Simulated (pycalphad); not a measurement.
An equivalent pycalphad script:

```python
from pycalphad import Database, equilibrium, calculate, variables as v
import numpy as np
db = Database('COST507.tdb')
comps = ['ZN', 'CR', 'VA']
phases = ['BCC_A2', 'CRZN13', 'CRZN17', 'HCP_ZN', 'LIQUID']
eq = equilibrium(db, comps, phases, {v.X('CR'): 0.557, v.T: np.arange(1450, 349, -25), v.P: 101325, v.N: 1}, output=['HM', 'SM'])
```

CALPHAD calculation (pycalphad, COST 507 light-alloy database (1999)), 1 atm. No gas phase is included, though pure Zn would boil below 1450 K. The data set is of 1999 and partly superseded. Phase fractions are per mole of atoms. Diffusion is slow at the low end, where real alloys seldom reach equilibrium.

Results at three of the temperatures:

```
T = 1375.00 K, P = 101325 Pa, N = 1 mol of atoms
G = -75158 J/mol, H = 38285 J/mol, S = 82.50 J/(mol K)  (SER reference)
chemical potentials (J/mol): Zn -94419, Cr -59839
phase             fraction      x(Zn)      x(Cr)
LIQUID              0.5083     0.8715     0.1285
BCC_A2              0.4917    3.3e-05     1.0000
```

```
T = 850.00 K, P = 101325 Pa, N = 1 mol of atoms
G = -36435 J/mol, H = 18603 J/mol, S = 64.75 J/(mol K)  (SER reference)
chemical potentials (J/mol): Zn -46223, Cr -28650
phase             fraction      x(Zn)      x(Cr)
BCC_A2              0.5535   4.67e-05     1.0000
LIQUID              0.4465     0.9922     0.0078
```

```
T = 675.00 K, P = 101325 Pa, N = 1 mol of atoms
G = -26116 J/mol, H = 9654 J/mol, S = 52.99 J/(mol K)  (SER reference)
chemical potentials (J/mol): Zn -33466, Cr -20269
phase             fraction      x(Zn)      x(Cr)
BCC_A2              0.5229   4.69e-05     1.0000
CRZN13              0.4771     0.9286     0.0714
```

Changes of the phase set, refined by bisection:

```csv
T (K),phases above,phases below
763 ± 1,BCC_A2 + LIQUID,BCC_A2 + CRZN13
```

Database names, with the compositions (at.%) that they take in these runs: CRZN13: Zn 93 Cr 7. BCC_A2 is bcc.
